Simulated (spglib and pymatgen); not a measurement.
**CePt$_{3}$ in Pm-3m**

Space group Pm-3m (No. 221); a = 4.1491 Å, b = 4.1491 Å, c = 4.1491 Å, α = 90.00°, β = 90.00°, γ = 90.00°

```
atom  site  symmetry       x       y       z
----  ----  --------  ------  ------  ------
Ce      1a      m-3m  0.0000  0.0000  0.0000
Pt      3c    4/mm.m  0.0000  0.5000  0.5000
```

Problem. List all atoms of the conventional cell.

Solution. 4 atoms, in fractional coordinates:

| atom | x | y | z |
|---|---|---|---|
| Ce | 0.0000 | 0.0000 | 0.0000 |
| Pt | 0.0000 | 0.5000 | 0.5000 |
| Pt | 0.5000 | 0.0000 | 0.5000 |
| Pt | 0.5000 | 0.5000 | 0.0000 |

Coordinates from mp-11318 of the Materials Project (computed, not measured). Worked out with spglib and pymatgen to 0.01 Å.
